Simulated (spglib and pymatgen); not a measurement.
```yaml
crystal:
  lattice:
    - [-2.02192, 2.02192, 4.05030]
    - [2.02192, -2.02192, 4.05030]
    - [2.02192, 2.02192, -4.05030]
  atoms:
    - { symbol: Li, position: [0.00000, 0.00000, 0.00000] }
    - { symbol: Ag, position: [0.75000, 0.25000, 0.50000] }
    - { symbol: Ag, position: [0.25000, 0.75000, 0.50000] }
    - { symbol: Ag, position: [0.50000, 0.50000, 0.00000] }
```

Compute the reciprocal basis b1, b2, b3 (a_i·b_j = 2π δ_ij).

rows in 1/Å:
```
0.0000  1.5538  0.7756
1.5538  0.0000  0.7756
1.5538  1.5538  0.0000
```

Zone volume 3.745 Å⁻³.

How many irreducible k-points remain of a Γ-centred 11×11×11 mesh, with time reversal?

126 of 1331.

Give a standard band path and its points in this reciprocal basis.

Several could match; the one computed here: the path of Hinuma et al. (seekpath, lattice type tI2): Γ–X, X–P, P–N, N–Γ, Γ–M, M–S, S_0–Γ, X–R, G–M.

```json
[
 {"point": "Γ", "k1": "0.0000", "k2": "0.0000", "k3": "0.0000"},
 {"point": "X", "k1": "0.0000", "k2": "0.0000", "k3": "0.5000"},
 {"point": "P", "k1": "0.2500", "k2": "0.2500", "k3": "0.2500"},
 {"point": "N", "k1": "0.0000", "k2": "0.5000", "k3": "0.0000"},
 {"point": "M", "k1": "0.5000", "k2": "0.5000", "k3": "-0.5000"},
 {"point": "S", "k1": "0.3123", "k2": "0.6877", "k3": "-0.3123"},
 {"point": "S_0", "k1": "-0.3123", "k2": "0.3123", "k3": "0.3123"},
 {"point": "R", "k1": "-0.1246", "k2": "0.1246", "k3": "0.5000"},
 {"point": "G", "k1": "0.5000", "k2": "0.5000", "k3": "-0.1246"}
]
```

Structure: Materials Project mp-862716, relaxed with DFT. Analysis: spglib and pymatgen, 0.01 Å.
